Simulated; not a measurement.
TiO2, cell Ti24O48, held well above this temperature first [in the run: it was liquid; mean temperature 2244 K (target 2290 K); density 2.99 g/cm³, volume +42 % from the start crystal's; mean pressure 2.1 GPa against a target of 0; Γ point only, which a denser mesh shifts by 0.0 GPa in pressure and 0.02 eV/Å in forces].  Bonds are counted up to O-Ti 2.74 Å.

Question: What distribution of O-Ti-O angles does PBE give?

Answer: mean 105°, standard deviation 26°.
(angle (°), p (1/°)): (10.5, 0.0000); (13.5, 0.0000); (16.5, 0.0000); (19.5, 0.0000); (22.5, 0.0000); (25.5, 0.0000); (28.5, 0.0000); (31.5, 0.0000); (34.5, 0.0000); (37.5, 0.0000); (40.5, 0.0000); (43.5, 0.0000); (46.5, 0.0000); (49.5, 0.0001); (52.5, 0.0001); (55.5, 0.0003); (58.5, 0.0011); (61.5, 0.0024); (64.5, 0.0043); (67.5, 0.0065); (70.5, 0.0086); (73.5, 0.0102); (76.5, 0.0123); (79.5, 0.0135); (82.5, 0.0142); (85.5, 0.0153); (88.5, 0.0169); (91.5, 0.0158); (94.5, 0.0160); (97.5, 0.0169); (100.5, 0.0170); (103.5, 0.0162); (106.5, 0.0150); (109.5, 0.0141); (112.5, 0.0128); (115.5, 0.0111); (118.5, 0.0104); (121.5, 0.0093); (124.5, 0.0074); (127.5, 0.0068); (130.5, 0.0062); (133.5, 0.0055); (136.5, 0.0052); (139.5, 0.0048); (142.5, 0.0042); (145.5, 0.0040); (148.5, 0.0041); (151.5, 0.0037); (154.5, 0.0041); (157.5, 0.0035); (160.5, 0.0034); (163.5, 0.0030); (166.5, 0.0027); (169.5, 0.0019); (172.5, 0.0014); (175.5, 0.0008); (178.5, 0.0004)
